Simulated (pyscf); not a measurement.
Optimised with ωB97X-D3(BJ)/def2-SVP in PySCF. Correlated levels are frozen-core, on RHF or UHF. ΔMP2 is the change of the MP2 total energy from the triple- to the quadruple-zeta basis.

Question: `[OH][SiH2][Cl]` → `[SiH][Cl]` [singlet] + `[OH2]`
Surface: singlet. Broken: O–Si, H–Si. Formed: H–O. Give ΔE‡ and ΔE from CCSD(T)/def2-TZVPP + ΔMP2(QZVPP), relative to the reactant's lowest minimum found.

Answer: ΔE‡ = 3.59 eV, ΔE = +3.04 eV. Zero-point energy shifts the barrier by -0.11 eV. It is a 1,1-elimination, with an imaginary mode of 1601i cm⁻¹. On the product side the descent ends in an adduct with a O–Si contact, 0.79 eV under the separated species and 1.20 eV under the saddle at ωB97X-D3(BJ)/def2-TZVP. What is counted as broken (O–Si) persists as a longer contact in the product adduct; parting that adduct is a step of its own. One saddle was located; it need not be the lowest between these sides. The CCSD(T) − MP2 part came from the unnamed code, without density fitting, on the same reference.
